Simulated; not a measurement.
terbium atom (Tb), sextet (typed; the unrestricted solution is spin-contaminated) (core potentials on Tb). Base run: SVWN5/def2-SVP run with an electronic-structure code.

Geometry (Å):
```xyz
1

Tb     0.0000     0.0000     0.0000
```
Charge 0, spin multiplicity 6.
Orbitals are unrestricted.
All else is at the program's defaults.
Base energy -822.85942 Eh.

Variants of this job, named by their change:

```
change                                                          ΔE vs base (mEh)                outcome
--------------------------------------------------------------  ----------------  ---------------------
base                                                                       0.000              converged
final_grid = 10, 20, 41                                                    0.000              converged
lower_state_search = full                                                  0.000              converged
lower_state_search = light                                                 0.000              converged
final_grid = 4, 8, 17                                                     -0.003              converged
fitting.mean_field = cc-pVTZ-JKFIT                                             -          input refused
nuclear_model = gaussian                                                   0.000              converged
lower_state_search = off                                                   0.000              converged
final_grid = 6, 12, 29                                                     0.000              converged
point_charge = charge:1.0 position_ang:1.2367, -1.6361, 2.1894           -56.392              converged
accuracy = high                                                                -  cut at the time limit
```

- fitting.mean_field = cc-pVTZ-JKFIT: ended with `Error: cc-pvtz-jkfit.bse: the basis set cc-pVTZ-JKFIT has no functions for Tb`
